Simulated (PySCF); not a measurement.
All values below come from PySCF with TPSSh-D3(BJ)/def2-TZVP // PBE-D3(BJ)/def2-SVP. Gas-phase values, no solvent. One relaxed conformer stands for a flexible species; it need not be the lowest. 

Reference species: [Sc(N(CH3)2)3] (neutral, multiplicity 1).

The charge on the central atom (Mulliken) is 1.08 e and the LUMO comes out as -1.38 eV. The charge on the central atom (meta-Löwdin) is 1.12 e.

Changed species: [Sc(Br)3] (3 of 3 N(CH3)2 replaced by Br; the reference has 0 of 3 N(CH3)2 replaced by Br).

### Question
Predict the effect on the charge on the central atom (Mulliken), LUMO and charge on the central atom (meta-Löwdin).

### Answer
the charge on the central atom (Mulliken) stays essentially unchanged; the LUMO drops by 2.35 eV, to -3.73 eV; the charge on the central atom (meta-Löwdin) rises by 0.09 e, to 1.21 e.
